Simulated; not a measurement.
Species: C5H8, SMILES `CCC1=CC1` (C–C–C–C torsion 0°) (charge 0, multiplicity 1).

**Question.** Give a relaxed geometry from B3LYP-D3(BJ)/def2-TZVP run with an electronic-structure code.

**Answer.** Several could match; the one computed here: the end point of this relaxation, one of several conformers (outside a Z-matrix the atoms follow the SMILES, hydrogens last).
Z-matrix (Å, degrees):
```
C
C 1 1.2893
H 2 1.0750 1 150.29
C 1 1.4740 2 151.12 3 -0.03
H 4 1.0958 1 108.40 2 -123.19
H 4 1.0958 5 105.14 1 115.76
C 1 1.5042 2 64.72 3 179.97
H 7 1.0904 1 119.63 2 105.86
H 7 1.0904 8 113.46 1 -150.12
C 4 1.5273 5 110.54 6 119.32
H 10 1.0910 4 110.97 5 -57.99
H 10 1.0911 11 108.18 4 -121.75
H 10 1.0911 11 108.18 12 -116.50
```
